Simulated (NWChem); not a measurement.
```json
[
 {"": "A", "SMILES": "[SiH3][O][GeH3]", "formula": "GeSiH6O", "geometry optimised at": "PBE-D3(BJ)/def2-SVP"},
 {"": "B", "SMILES": "[Cl][Pb][F]", "formula": "PbClF, singlet", "geometry optimised at": "PBE0/def2-SVP"},
 {"": "C", "SMILES": "[O]=[Mo](=[O])([OH])[Cl]", "formula": "MoHO3Cl", "geometry optimised at": "PBE0/def2-SVP"},
 {"": "D", "SMILES": "C[Si](F)(F)C", "formula": "C2H6F2Si", "geometry optimised at": "PBE0/def2-SVP"}
]
```

Task: Rank by dipole moment, lowest first, as NWChem gives it at PBE/def2-SVP; def2 core potentials past Kr. Flexible species stand in one conformer each, which need not be the lowest.

Result: A (1.20 D), D (2.34 D), C (2.91 D), B (4.13 D)
